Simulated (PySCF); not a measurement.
Gas-phase reaction: 2 WO₂F₂ → WOF₄ + WO₃

Computed with PySCF and rigid-rotor harmonic-oscillator thermochemistry at 1 bar. † marks an energy on the PBE0/def2-TZVP geometry and frequencies; other levels use their own. All species are closed-shell singlets. B3LYP is the form with VWN-RPA correlation. W: scalar-relativistic def2 core potential, no spin-orbit coupling. WO₂F₂: computed as isolated molecules; such fragments, hydroxides, amides, oligomers or adducts are transient or little studied in the gas.

B3LYP/def2-TZVP† gives ΔH°(298 K) = 261 kJ.

Question: What do ωB97M-V/def2-TZVP†, PBE0/def2-TZVP, PBE/def2-SVP give?

Answer: ωB97M-V/def2-TZVP†: 269 kJ; PBE0/def2-TZVP: 262 kJ; PBE/def2-SVP: 230 kJ. For scale, ΔH°(298 K) is 261 kJ at this level, 269 kJ at ωB97M-V/def2-TZVP†, and runs from 61 to 301 kJ over the 18 levels computed.
